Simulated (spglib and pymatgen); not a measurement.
```cif
data_Al12Fe12Hf2
_chemical_formula_sum 'Hf2 Al12 Fe12'
_space_group_name_H-M_alt 'Immm'
_space_group_IT_number 71
_space_group_name_Hall '-I 2 2'
_cell_length_a 4.90818
_cell_length_b 8.46216
_cell_length_c 8.48713
_cell_angle_alpha 90.000
_cell_angle_beta 90.000
_cell_angle_gamma 90.000
loop_
_atom_site_label
_atom_site_type_symbol
_atom_site_symmetry_multiplicity
_atom_site_Wyckoff_symbol
_atom_site_fract_x
_atom_site_fract_y
_atom_site_fract_z
_atom_site_occupancy
Hf1 Hf 2 a 0.00000 0.00000 0.00000 1
Al1 Al 4 i 0.00000 0.00000 0.34395 1
Al2 Al 4 g 0.00000 0.33556 0.00000 1
Al3 Al 4 j 0.50000 0.00000 0.18516 1
Fe1 Fe 8 k 0.25000 0.25000 0.25000 1
Fe2 Fe 4 h 0.50000 0.23905 0.00000 1
```

Task: Do the factor-group analysis of the Γ-point phonons.

Result: Point group mmm, 13 atoms in the primitive cell, 39 modes. Γ = 4Ag + 2B1g + 2B2g + 4B3g + 3Au + 8B1u + 8B2u + 8B3u. Acoustic: B1u + B2u + B3u. IR active: 7B1u + 7B2u + 7B3u. Raman active: 4Ag + 2B1g + 2B2g + 4B3g. Silent: 3Au. (Labels as in phonopy's character tables, standard setting.)

The structure is the DFT-relaxed one (GGA, GGA+U or r2SCAN) of Materials Project entry mp-1224395. Analysis: spglib and pymatgen, 0.01 Å.
